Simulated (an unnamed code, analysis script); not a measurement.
**EuCd2P2: spin spirals and exchange**

Does a spiral lie below the collinear start of EuCd2P2, and how stiff are the moments?

Main program and level: unnamed code; PBEsol with U = 6 eV on Eu f (ortho-atomic projectors), PAW set soft_1 (files made for PBE).

**Measured values to reproduce.**

“Optical properties and carrier localization in the layered phosphide EuCd2P2” (2022, arxiv:2209.10606) quotes from earlier work for EuCd2P2, trigonal layered P-3m1 (single crystal): ordering temperature (Neel temperature) about 11.5 K [literature value quoted in introduction].

## Step 1: Set-up

The structure is trigonal, space group P-3m1 (No. 164). The conventional cell has a = 4.340 Å, b = 4.340 Å, c = 7.133 Å, α = 90.00°, β = 90.00°, γ = 120.00°. Nearest to Eu lie 6 P at 3.06 Å. Nearest to Cd lie 4 P at 2.64 to 2.79 Å. P has 4 Cd at 2.64 to 2.79 Å and 3 Eu at 3.06 Å nearest. Farther neighbours are not listed.

As a file:

```cif
data_structure
_symmetry_space_group_name_H-M 'P-3m1'
_symmetry_Int_Tables_number 164
_cell_length_a 4.3397
_cell_length_b 4.3397
_cell_length_c 7.1326
_cell_angle_alpha 90.000
_cell_angle_beta 90.000
_cell_angle_gamma 120.000
_cell_volume 116.33
loop_
_atom_site_label
_atom_site_type_symbol
_atom_site_symmetry_multiplicity
_atom_site_Wyckoff_symbol
_atom_site_fract_x
_atom_site_fract_y
_atom_site_fract_z
_atom_site_occupancy
Eu1 Eu 1 a 0.00000 0.00000 0.00000 1
Cd1 Cd 2 d 0.66667 0.33333 0.36159 1
P1 P 2 d 0.66667 0.33333 0.75297 1
```

The cell comes from the Materials Project, a database of computed structures, and the real compound, where it exists, may take another one.

## Step 2: Starting state

A collinear run comes first: it shows whether moments survive, and how large they are.

Input file input.yaml:

```yaml
crystal:
  lattice:
    - [4.3397285508, 0.0, 0.0]
    - [-2.1698642754, 3.7583151705, 0.0]
    - [0.0, 0.0, 7.13261692]
  atoms:
    - { symbol: Eu, position: [0.0, 0.0, 0.0], spin: 7.0 }
    - { symbol: Cd, position: [0.66666667, 0.33333333, 0.36159118] }
    - { symbol: Cd, position: [0.33333333, 0.66666667, 0.63840882] }
    - { symbol: P, position: [0.66666667, 0.33333333, 0.75297234] }
    - { symbol: P, position: [0.33333333, 0.66666667, 0.24702766] }
magnetization:
  spin_polarized: true
kpoints:
  mp_grid: { grid: [8, 8, 4] }
hamiltonian:
  xc: pbesol
  hubbard:
    projectors: ortho-atomic
    sites: [{ species: Eu, l: f, u_eff: 6.0 }]
  pseudopotentials: { kind: paw, paw: { folder: soft_1 }, xc_functional: pbe }
scf:
  occupations: { method: fermi_dirac, width: 0.05 }
  max_iter: 120
  convergence: { dr2_threshold: 1.0e-08 }
output:
  write_density: true
  write_potential: true
  elf: true
  volumetric_format: npy
```

Command:

```
$ dft run input.yaml --threads 2 --pin off --max-ram 5632MiB --backend cpu --events-out ev --progress --plain --runs-dir out
```

Numbers of over 12 decimals in the logs are rounded to 6 here.

The log of the run:

```text
Engine: dft, aarch64-unknown-linux-gnu
Pseudopotentials: kind: paw
Pseudopotential: Eu, paw, valence charge 17, recommended cutoff 420 eV (normal), soft_1/Eu.paw
Pseudopotential: Cd, paw, valence charge 20, recommended cutoff 420 eV (normal), soft_1/Cd.paw
Pseudopotential: P, paw, valence charge 5, recommended cutoff 420 eV (normal), soft_1/P.paw
Functional definition: PBEsol
  exchange = pbesol_x
  correlation = pbesol_c
Crystal: 5 atoms, lattice volume = 116.333 Å³
Basis set: ecut = 420 eV, 2273 PW (Γ)
Bands: 47, of which v1, the nominal top of the filled ones, is band 34 counted from 1 (33 counted from 0)
Symmetry: 12 space group operations
Space group: P-3m1 (ITA 164), of the structure as read, at distance tolerance 4.9e-5 Å
Magnetic group: BNS 164.85 (UNI 1315), of the structure as read, at distance tolerance 4.9e-5 Å
k-points: 35 of 256
Non-local potential: Eu, projectors of the file, l = 0: 3, l = 1: 2, l = 2: 2, l = 3: 3
Non-local potential: Cd, projectors of the file, l = 0: 3, l = 1: 2, l = 2: 2, l = 3: 1
Non-local potential: P, projectors of the file, l = 0: 2, l = 1: 2, l = 2: 1
PAW form: soft (Blöchl's): semilocal exchange-correlation on the pseudo side does not see the compensation charge
PAW frozen core: Eu, regenerated for the run's functional, and the local potential with it (the file was generated under x = pbe(κ = 0.804, μ = 0.219515), c = pbe(β = 0.066725))
PAW frozen core: Cd, regenerated for the run's functional, and the local potential with it (the file was generated under x = pbe(κ = 0.804, μ = 0.219515), c = pbe(β = 0.066725))
PAW frozen core: P, regenerated for the run's functional, and the local potential with it (the file was generated under x = pbe(κ = 0.804, μ = 0.219515), c = pbe(β = 0.066725))
PAW one-centre angular grid: Eu, 590 points (default); XC on 64 Gauss nodes
PAW one-centre angular grid: Cd, 590 points (default); XC on 64 Gauss nodes
PAW one-centre angular grid: P, 110 points (default); XC on 64 Gauss nodes
Initial density: superposition of atomic densities (chi_scale 0.1, normalization cell, long waves kept (reshape's long-wave potential 0.17 eV rms))
Initial wavefunctions: pseudopotential atomic-orbital guess
Functional: x = pbesol(κ = 0.804, μ = 0.123457), c = pbesol(β = 0.046)
SCF iter   1: F=—  HF=-26515.065050 eV  |F-HF|=—  |Δ(HF+E_count)|=         —  Δρ=2.39e-2 (↑1.72e-2 ↓2.39e-2)  dr2=2.35e0  dr2_m=2.71e-2  M=6.994 μB ∫|m|=7.065 μB  β_m=0.30  ethr=3.10e-3  ⟨swp⟩=6.5  Hψ=13626  notcnv=0  defer=49
preconditioner: auto → Resta (q_TF=auto, 2.489 Å⁻¹)  ε∞=4.8  [insulator: Δε(μ)=0.122 eV  Ē_g=12.287 eV  σ=0.050 eV  W_gap=0.51  n_scr=34 (ndim 8)  ℏωp=24.1 eV  f_vac=0.011  D(μ)=0.07/eV (n_scr^D=0)  ε∞_Penn≈4.8]
spin=Collinear: Resta preconditioning applied to the charge; magnetization (m = ρ↑ − ρ↓) channel mixes plain (no charge-response kernel on spin).
SCF iter   2: F=—  HF=-26515.265116 eV  |F-HF|=—  |Δ(HF+E_count)|=   2.00e-1  Δρ=1.67e-2 (↑9.70e-3 ↓1.67e-2)  dr2=9.36e-1  dr2_m=2.68e-2  M=6.998 μB ∫|m|=7.084 μB  β_m=0.47  ethr=3.10e-3  ⟨swp⟩=3.2  Hψ=5589  notcnv=0
preconditioner: auto → Kerker (q_TF=auto, 2.489 Å⁻¹)  [metal: Δε(μ)=0.107 eV  Ē_g=12.470 eV  σ=0.050 eV  W_gap=0.48  n_scr=34 (ndim 8)  ℏωp=24.1 eV  f_vac=0.012  D(μ)=0.04/eV (n_scr^D=0)]
spin=Collinear: Kerker preconditioning applied to the charge; magnetization (m = ρ↑ − ρ↓) channel mixes plain (no charge-response kernel on spin).
SCF iter   3: F=—  HF=-26515.841298 eV  |F-HF|=—  |Δ(HF+E_count)|=   5.76e-1  Δρ=7.30e-3 (↑7.30e-3 ↓6.40e-3)  dr2=2.46e-1  dr2_m=1.24e-3  M=7.000 μB ∫|m|=7.148 μB  β_m=0.58  ethr=1.40e-3  ⟨swp⟩=3.6  Hψ=8438  notcnv=0  defer=1
SCF iter   4: F=—  HF=-26516.011930 eV  |F-HF|=—  |Δ(HF+E_count)|=   1.71e-1  Δρ=1.70e-3 (↑1.70e-3 ↓1.42e-3)  dr2=1.86e-2  dr2_m=1.75e-4  M=7.000 μB ∫|m|=7.175 μB  β_m=0.67  ethr=3.67e-4  ⟨swp⟩=4.8  Hψ=8308  notcnv=0  defer=4
SCF iter   5: F=—  HF=-26516.010036 eV  |F-HF|=—  |Δ(HF+E_count)|=   1.89e-3  Δρ=7.84e-4 (↑7.84e-4 ↓7.82e-4)  dr2=5.12e-3  dr2_m=2.52e-5  M=7.000 μB ∫|m|=7.165 μB  β_m=0.84  ethr=2.78e-5  ⟨swp⟩=3.1  Hψ=5180  notcnv=0  defer=1
SCF iter   6: F=—  HF=-26516.015221 eV  |F-HF|=—  |Δ(HF+E_count)|=   5.18e-3  Δρ=1.13e-3 (↑1.13e-3 ↓4.46e-4)  dr2=2.00e-3  dr2_m=2.70e-4  M=7.000 μB ∫|m|=7.159 μB  β_m=0.77  ethr=7.64e-6  ⟨swp⟩=3.0  Hψ=6250  notcnv=0
SCF iter   7: F=—  HF=-26516.015033 eV  |F-HF|=—  |Δ(HF+E_count)|=   1.88e-4  Δρ=4.21e-4 (↑4.21e-4 ↓1.42e-4)  dr2=4.67e-4  dr2_m=3.42e-5  M=7.000 μB ∫|m|=7.160 μB  β_m=0.88  ethr=2.99e-6  ⟨swp⟩=2.5  Hψ=5743  notcnv=0
SCF iter   8: F=—  HF=-26516.014989 eV  |F-HF|=—  |Δ(HF+E_count)|=   4.40e-5  Δρ=2.39e-4 (↑2.39e-4 ↓5.17e-5)  dr2=6.32e-5  dr2_m=1.42e-5  M=7.000 μB ∫|m|=7.162 μB  β_m=0.94  ethr=6.96e-7  ⟨swp⟩=2.7  Hψ=6270  notcnv=0
Initial density: handed on by an earlier stage of this run
iter 1 solved again at ethr=1.02e-7 eV; its pass at ethr=1.49e-6 eV (dr2=6.82e-5 eV) is discarded
SCF iter   1: F=—  HF=-26516.015006 eV  |F-HF|=—  |Δ(HF+E_count)|=         —  Δρ=1.59e-4 (↑1.59e-4 ↓5.13e-5)  dr2=3.54e-5  dr2_m=5.72e-6  M=7.000 μB ∫|m|=7.162 μB  ethr=1.02e-7  ⟨swp⟩=3.0  Hψ=28059  notcnv=0
iteration 1: the SCF starts in the orbital order of the open f shells that the search before it chose, by its bands or by converging an SCF in each of two, with that order's moments; no other order was found more than 0.2 meV higher (one found slightly lower counts as degenerate)
preconditioner: auto → Resta (q_TF=auto, 2.489 Å⁻¹)  ε∞=4.6  [insulator: Δε(μ)=0.313 eV  Ē_g=12.625 eV  σ=0.050 eV  W_gap=0.91  n_scr=34 (ndim 8)  ℏωp=24.1 eV  f_vac=0.024  D(μ)=0.01/eV (n_scr^D=0)  ε∞_Penn≈4.6]
spin=Collinear: Resta preconditioning applied to the charge; magnetization (m = ρ↑ − ρ↓) channel mixes plain (no charge-response kernel on spin).
SCF iter   2: F=—  HF=-26516.015053 eV  |F-HF|=—  |Δ(HF+E_count)|=   4.74e-5  Δρ=2.75e-4 (↑2.75e-4 ↓4.10e-5)  dr2=9.73e-5  dr2_m=1.59e-5  M=7.000 μB ∫|m|=7.161 μB  β_m=0.30  ethr=5.28e-8  ⟨swp⟩=2.9  Hψ=6127  notcnv=0
SCF iter   3: F=—  HF=-26516.015010 eV  |F-HF|=—  |Δ(HF+E_count)|=   4.35e-5  Δρ=5.66e-5 (↑5.66e-5 ↓1.98e-5)  dr2=8.22e-6  dr2_m=4.21e-7  M=7.000 μB ∫|m|=7.161 μB  β_m=0.33  ethr=5.28e-8  ⟨swp⟩=2.0  Hψ=5748  notcnv=0
SCF iter   4: F=—  HF=-26516.015007 eV  |F-HF|=—  |Δ(HF+E_count)|=   2.10e-6  Δρ=1.18e-5 (↑1.15e-5 ↓1.18e-5)  dr2=1.47e-6  dr2_m=1.30e-9  M=7.000 μB ∫|m|=7.161 μB  β_m=0.58  ethr=1.23e-8  ⟨swp⟩=2.0  Hψ=4708  notcnv=0
SCF iter   5: F=—  HF=-26516.015007 eV  |F-HF|=—  |Δ(HF+E_count)|=   4.35e-7  Δρ=3.94e-6 (↑3.94e-6 ↓2.86e-6)  dr2=3.36e-8  dr2_m=5.70e-9  M=7.000 μB ∫|m|=7.161 μB  β_m=0.79  ethr=2.19e-9  ⟨swp⟩=2.1  Hψ=5368  notcnv=0
SCF iter   6: F=-26516.015007 eV  HF=-26516.015007 eV  |F-HF|=2.70e-9  |Δ(HF+E_count)|=   3.22e-8  Δρ=1.81e-6 (↑1.81e-6 ↓1.05e-6)  dr2=6.50e-9  dr2_m=4.14e-10  M=7.000 μB ∫|m|=7.161 μB  ethr=1.49e-11  ⟨swp⟩=7.7  Hψ=11859  notcnv=0
SCF 1 converged in 6 iterations: F = -26516.015007 eV  dr2 = 6.50e-9
  greatest PAW one-centre occupation: 1.001 electrons in one spin orbital (limit 2), on the Eu atom at site 0 (counted from 0), in its partial waves of l = 0
SCF converged after 14 iterations (8 of them in the search for the orbital order of the open f shells)
Magnetization: 6.9999 μB (37.0000 up, 30.0000 down)
Absolute magnetization: 7.1631 μB (∫|ρ↑−ρ↓|, with the PAW one-centre terms)
Spin contamination: 0.0124 ħ² per cell (⟨S²⟩ above its minimum at these occupations)
Per-site moments (μB) at R_I (Å): [(6.882355, 1.263505), (-0.00327026, 1.087113), (-0.00327026, 1.087113), (-0.026847, 1.087113), (-0.026847, 1.087113)]
Free energy (F): -26516.015007 eV
Harris-Foulkes:  -26516.015007 eV  (|F-HF|=2.70e-9)
Internal energy: -26516.014866 eV  (E = F + TS)
E sigma→0 (E₀):  -26516.014936 eV
Entropy (-TS):   -0.000141 eV (-0.028 meV/atom)
Fermi energy:    10.918315 eV
--- Per-component energies (eV) ---
  E_band       = -904.793502
  E_kinetic    = 1308.621675
  E_local      = -9657.090195  (includes V_loc(G=0)·N_el)
  E_nonlocal   = 993.150686
  E_hartree    = 4317.136840
  E_xc         = -600.975752
  E_vxc        = -684.474224  (∫ρ·V_xc dr)
  E_hubbard    = 0.183136  (on-site DFT+U / exact-exchange correction)
  E_vhub       = -20.525338  (the Hubbard potential's part of the band-sum identity)
  E_paw        = -15511.721292  (= ΣΔE_a)
  E_vpaw       = -1478.742941  (= ΣTr[D̂ρ^β])
  E_aug_tail   = 0.000628  (compensation charges beyond the density's cutoff)
  E_ewald      = -7366.684432
  E_core_change = 1.363840  (= ΣΔE_core)
  E_smearing   = -0.000141  (= −TS)
  E_closure    = 0.000000  (closes the sum)
  Σ components = -26516.015007   (vs F -26516.015007, Δ=0.00e0)
--- Band table (eV; the first three rows and the last of 70) ---
  k-point 0 ↑: bands = [... 30 lower, 9.0087, 9.0440, 9.0440, 9.1187, 10.7262, 10.7262, 10.7519, 11.0558, ... 9 higher]
  k-point 1 ↑: bands = [... 30 lower, 9.0431, 9.1187, 9.1743, 9.1743, 9.7130, 10.4729, 10.4729, 11.2494, ... 9 higher]
  k-point 2 ↑: bands = [... 30 lower, 9.0446, 9.1187, 9.2097, 9.3553, 9.3553, 10.2020, 10.2020, 11.1653, ... 9 higher]
  k-point 34 ↓: bands = [... 30 lower, 12.5575, 12.9898, 14.0218, 14.2436, 14.8705, 15.0328, 16.1427, 16.5552, ... 9 higher]
Occupation matrices written to <dir>
```

Wall time 52 s (2 threads of Arm Neoverse N1, shared host); peak memory 0.59 GiB; 98 s of CPU time.

Spin moment in the atom's sphere by atom:

```csv
atom,spin moment in the atom's sphere (μB)
Eu1,6.88
Cd2,0.00
Cd3,0.00
P4,-0.03
P5,-0.03
```

Tables count atoms from 1; parts of the log count from 0.

The run ends ferromagnetic, with a net moment of 7 μB a cell. With one Eu atom carrying the moment, parallel order of its images is forced by the cell, not found.

Spin density in the ac plane at fractional y = 0.333, with atoms of Cd and P within 0.2 Å of it.

Ten even steps from '_' (-1.30 × 1e-2 e/Å³) to '@' (3.05 × 1e-2 e/Å³), each cell a mean:
```
**%%@@%%**++==----------====
++**##**++====--::::::----==
==++++++====--::..__..::----
==========----..______..::--
------------::..........::::
----------::::..::::::..::::
::------::::::..::::::..::::
::::::::::::::::::::::::::::
::::::::::::::::::::::::::::
::::::::::::::::::::::::::::
::::::::::::::::------::::::
::::::::::::::----------::::
::::::::::::::::::::::::::::
::::::::::::::::::::::::::::
::::::::::::::::::::::::::::
::::::::::::::::::--::::::::
::--------::::::::::::::::::
--------------::::::::::----
--======--------------------
====++++====----------------
++******++====------------==
**##%%%%**++==----------====
**%%@@@@##++==----------==++
```
Columns run along a (4.3 Å), rows up along c (7.1 Å). Atoms in or near the plane, at fractional coordinates: Cd at (0.67, 0.36), P at (0.67, 0.75).

Valence density in the ac plane at fractional y = 0.333, with atoms of Cd and P within 0.2 Å of it. It is the smooth field of the valence electrons, not physical close to the nuclei.

Ten steps, logarithmic in the rise over the least value, from '_' (0 e/Å³) to '@' (23 e/Å³), each cell a mean:
```
____..______________________
______________..........____
____________....::::::::..__
__________....::::::::::....
__________..::::::..::::::..
__________..::::::__..::::..
..________..::::::..::::::..
____....__....::::::::::....
____..______....::::::....__
______________..........____
______________..........____
______________..------::..__
____________..==**##**==::__
__________..::**%%@@%%**--..
__________..::**%%@@@@##==..
..__........::++%%@@%%**--..
..............--++**++==::..
..........__....::--::....__
__......__________..________
____..______________________
____..______________________
____....____________________
__......____________________
```
Columns run along a (4.3 Å), rows up along c (7.1 Å). Atoms in or near the plane, at fractional coordinates: Cd at (0.67, 0.36), P at (0.67, 0.75).

ELF in the ac plane at fractional y = 0.333, with atoms of Cd and P within 0.2 Å of it. It is the smooth field of the valence electrons, not physical close to the nuclei.

Ten even steps from '0' (0.01) to '9' (0.93), each cell a mean:
```
01110014566420
00100137888741
10001368999874
31002588867886
42113687302787
42123687100587
32112587412786
21112478777875
21111357788764
11111234455432
11111112222221
11111111222211
11111113444321
22332123687421
34443224798421
45654223576422
56665322343222
56665422222223
45554321121123
22222211111112
11111000000000
01110000010000
01211001222100
```
Columns run along a (4.3 Å), rows up along c (7.1 Å). Atoms in or near the plane, at fractional coordinates: Cd at (0.67, 0.36), P at (0.67, 0.75).

Each spiral starts from these moments, tilted 90° from the rotation axis z (a flat spiral), and is free to relax. Spin–orbit coupling is switched off, so the energy does not depend on how the axis lies in the crystal. The folder named start holds the saved collinear state, from which each run begins.

The runs on spinors take the mesh 12×12×4.

## Step 3: q = (0, 0, 0)

The reference is the same input at q = 0, so that basis and exchange-correlation form match those at other q. Every q is chosen so that q/2 is a mesh vector: every spiral then samples the k-points of q = 0, and much mesh noise cancels.

input.yaml, the sections that differ from step 2:

```yaml
crystal:
  lattice:
    - [4.3397285508, 0.0, 0.0]
    - [-2.1698642754, 3.7583151705, 0.0]
    - [0.0, 0.0, 7.13261692]
  atoms:
    - { symbol: Eu, position: [0.0, 0.0, 0.0], spin: 6.88, spin_axis: [1.0, 0.0, 0.0] }
    - { symbol: Cd, position: [0.66666667, 0.33333333, 0.36159118] }
    - { symbol: Cd, position: [0.33333333, 0.66666667, 0.63840882] }
    - { symbol: P, position: [0.66666667, 0.33333333, 0.75297234] }
    - { symbol: P, position: [0.33333333, 0.66666667, 0.24702766] }
kpoints:
  mp_grid: { grid: [12, 12, 4] }
basis:
  ecutwfc: 420.0
magnetization:
  noncollinear: true
  spin_spiral: { q: [0.0, 0.0, 0.0] }
checkpoint:
  read: start
# hamiltonian, scf: as in step 2
# output: removed
```

Command:

```
$ dft run input.yaml --threads 4 --pin off --max-ram 11264MiB --backend cpu --events-out ev --progress --plain --runs-dir out
```

The log of the run:

```text
Warning: magnetization.spin_spiral: disabling space-group detection — beside a Hubbard shell, its report or a lock it is not worked out which of the operations that keep the spiral keep those too, and one that does not would average them into another order's, and files of the run's orbitals state none, so no spatial operation reduces the k-mesh or symmetrises the density; of a planar spiral with no Hubbard correction or report and no files of its own orbitals, on a mesh that holds points beside their negatives, k and −k, whose spinors are each other's conjugates with the components exchanged, are solved as one point, and the moment along z is held at nought; [rest of the remark cut]
Warning: checkpoint.read: spin treatment differs: saved collinear, current noncollinear; the saved charge density seeds this run and the saved magnetisation is carried along the axis that this deck's starting moments share; the saved density holds an absolute magnetisation of 7.2e0 μB; saved orbitals are not carried; the saved PAW projector densities are carried along that axis; the saved DFT+U occupations are carried along that axis
Warning: checkpoint.read: magnetization.spin_spiral differs: saved none, current q = [0, 0, 0]; the saved state is no spin spiral's: the SCF starts from none of its orbitals and from its density, each atom's moment turned about z as a whole to its place on this deck's spiral. A spiral's own state at q: [0, 0, 0] serves better
[...]
Crystal: 5 atoms, lattice volume = 116.333 Å³
Basis set: ecut = 420 eV, 2273 PW (Γ)
Bands: 82, of which v1, the nominal top of the filled ones, is band 67 counted from 1 (66 counted from 0)
Symmetry: 1 space group operations
k-points: 576
Spin spiral: q = (0, 0, 0) of the reciprocal vectors; moments are told in the frame that turns with it, a site's in that at the site
[...]
Starting moments: Σ|m| = 6.88 μB on 1 of 5 sites; this step starts from the density that it was given
[...]
SCF iter   1: F=—  HF=-26516.018080 eV  |F-HF|=—  |Δ(HF+E_count)|=         —  Δρ=6.65e-5  dr2=7.06e-6  dr2_m=1.64e-7  ethr=9.83e-7  |M|=7.00e0 ∫|m|=7.16e0 μB  |m|>n=0.0e0 m-floor=0.0e0 τ_xc=1.1e-14 mc-row=0.0e0  β_m=0.30  ⟨swp⟩=4.4  Hψ=368157  notcnv=0
[...]
spin=Noncollinear: Resta preconditioning applied to the charge; magnetization (m_x, m_y, m_z) channels mix plain (no charge-response kernel on spin).
SCF iter   2: F=—  HF=-26516.017981 eV  |F-HF|=—  |Δ(HF+E_count)|=   9.89e-5  Δρ=4.61e-5  dr2=3.35e-6  dr2_m=6.78e-8  ethr=1.05e-8  |M|=7.00e0 ∫|m|=7.16e0 μB  |m|>n=0.0e0 m-floor=0.0e0 τ_xc=2.6e-8 mc-row=0.0e0  β_m=0.59  ⟨swp⟩=2.4  Hψ=83905  notcnv=0
[...]
SCF iter   5: F=-26516.017980 eV  HF=-26516.017980 eV  |F-HF|=2.10e-9  |Δ(HF+E_count)|=   6.95e-9  Δρ=2.35e-6  dr2=8.29e-9  dr2_m=1.09e-10  ethr=1.49e-11  |M|=7.00e0 ∫|m|=7.16e0 μB  |m|>n=0.0e0 m-floor=0.0e0 τ_xc=9.7e-9 mc-row=0.0e0  ⟨swp⟩=2.6  Hψ=168975  notcnv=0
SCF 1 converged in 5 iterations: F = -26516.017980 eV  dr2 = 8.29e-9
[...]
SCF converged after 5 iterations
Magnetization: |M| = 7.0000 μB,  M = (+7.0000, +0.0000, +0.0000) μB
Absolute magnetization: 7.1638 μB (∫|m|, with the PAW one-centre terms)
  site 0: m = (+6.8823, +0.0000, +0.0000) μB, |m| = 6.8823 μB  (R = 1.26 Å)
  site 1: m = (-0.0032, +0.0000, -0.0000) μB, |m| = 0.0032 μB  (R = 1.09 Å)
  site 2: m = (-0.0032, -0.0000, -0.0000) μB, |m| = 0.0032 μB  (R = 1.09 Å)
  site 3: m = (-0.0270, -0.0000, -0.0000) μB, |m| = 0.0270 μB  (R = 1.09 Å)
  site 4: m = (-0.0270, -0.0000, +0.0000) μB, |m| = 0.0270 μB  (R = 1.09 Å)
Free energy (F): -26516.017980 eV
[...]
Internal energy: -26516.017901 eV  (E = F + TS)
E sigma→0 (E₀):  -26516.017941 eV
Entropy (-TS):   -0.000079 eV (-0.016 meV/atom)
Fermi energy:    10.926073 eV
[...]
```

The job ended after 9.7 min (4 threads; peak memory 9.9 GiB; 39 min of CPU time).

The largest moment is 6.88 μB, against 6.88 μB in the collinear run.

(Part 1 of 2 ends here.)

[Logs and program files are shortened in this print: banners, set-up blocks, solver, clock and traceback lines can be left out without a mark of their own.]

[Logs are printed without paths, hosts, clocks, repeated set-up lines and the standing remarks that a program may print on its own settings, such as how far it seeks lower states.]

[Hosts, paths, dates, database ids (printed as entryN), source tags and the programs' standing remarks are cut or masked in the printed files.]
